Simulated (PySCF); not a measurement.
Gas-phase reaction: 2 NO2 ⇌ N2O + 3 O

Computed with PySCF (xtb for GFN2) and rigid-rotor harmonic-oscillator thermochemistry at 1 bar. 'Table' is the NASA 1993 thermochemical table (part measured, part estimated). † marks an energy on the PBE0/def2-TZVP geometry and frequencies; other levels use their own. MP2 and CCSD(T) freeze the core. 6-31G* has spherical d functions here. Open shells (unrestricted): NO2 (multiplicity 2), O (multiplicity 3); the rest are closed-shell singlets. GFN2 has no spin-polarisation term. Spin-orbit splitting is ignored; it lowers the true energy and changes the entropy of O. B3LYP is the form with VWN-RPA correlation. MP2 isn't extrapolated to the basis-set limit. CCSD(T) isn't extrapolated to the basis-set limit.

```
level                ΔH°(298 K), kJ
-------------------  --------------
table                         760.7
B3LYP/6-31G*                  783.6
BLYP/def2-TZVP†               873.0
CCSD(T)/def2-TZVPP†           704.9
GFN2-xTB                          …
M06-2X/def2-TZVP†             744.5
MP2/def2-SVP†                     …
PBE0/def2-QZVP†               793.1
PBE0/def2-SVP†                    …
PBE0/def2-TZVP                793.3
ωB97X-V/def2-TZVP†                …
```

Question: Fill in the missing entries.

Answer: 
- GFN2-xTB, ΔH°(298 K), kJ: 1735.3
- MP2/def2-SVP†, ΔH°(298 K), kJ: 741.0
- PBE0/def2-SVP†, ΔH°(298 K), kJ: 818.2
- ωB97X-V/def2-TZVP†, ΔH°(298 K), kJ: 794.1
